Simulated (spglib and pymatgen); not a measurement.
## Ho8Ga3Co in P6₃mc

Space group P6₃mc (No. 186); a = 9.9766 Å, b = 9.9766 Å, c = 6.8415 Å, α = 90.00°, β = 90.00°, γ = 120.00°

```tsv
atom	site	symmetry	x	y	z
Ho	6c	.m.	0.3456	0.1728	0.0085
Ho	2b	3m.	0.6667	0.3333	0.3289
Ho	6c	.m.	0.0716	0.5358	0.2083
Ho	2a	3m.	0.0000	0.0000	0.2286
Ga	6c	.m.	0.3271	0.1636	0.4620
Co	2b	3m.	0.3333	0.6667	0.4432
```

### Question
Decompose the zone-centre vibrations into irreducible representations and say which are IR or Raman active.

### Answer
Point group 6mm, 24 atoms in the primitive cell, 72 modes. Γ = 9A1 + 3A2 + 9B1 + 3B2 + 12E1 + 12E2. Acoustic: A1 + E1. IR active: 8A1 + 11E1. Raman active: 8A1 + 11E1 + 12E2. Silent: 3A2 + 9B1 + 3B2. (Labels as in phonopy's character tables, standard setting.)…

The structure is the DFT-relaxed one (GGA, GGA+U or r2SCAN) of Materials Project entry mp-1191834. Analysis: spglib and pymatgen, 0.01 Å.
